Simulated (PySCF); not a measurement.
CF3O3S, SMILES [O]S(=O)(=O)C(F)(F)F (connectivity only; charge and spin as stated), charge -1, multiplicity 1. Heavy atoms are numbered as in [O:1][S:2](=[O:3])(=[O:4])[C:5]([F:6])([F:7])[F:8].

Geometry optimised at PBE0-D3(BJ)/def2-SVPD. The multiplicity is an assumed one; no other spin state was optimised. The isomer is the one that the SMILES or the coordinates give; other isomers of the formula were not compared.

Level of theory: PySCF with CAM-B3LYP/def2-SVPD.

Mulliken values depend strongly on the basis, most of all with diffuse functions as here. ESP charges are fitted to the potential on shells at 1.4 to 2.0 van der Waals radii. Atomic charges (e), one atom of each kind:

```json
[
 {"atom": "O1", "Mulliken": "-0.80", "ESP fit": "(withheld)"},
 {"atom": "S2", "Mulliken": "1.42", "ESP fit": "(withheld)"},
 {"atom": "C5", "Mulliken": "1.31", "ESP fit": "(withheld)"},
 {"atom": "F6", "Mulliken": "-0.44", "ESP fit": "(withheld)"}
]
```

Q: What belongs in the gaps? (Estimate from the structure and the level; the computed values follow.)

A: 
- O1, ESP fit: -0.62
- S2, ESP fit: 1.06
- C5, ESP fit: 0.35
- F6, ESP fit: -0.18
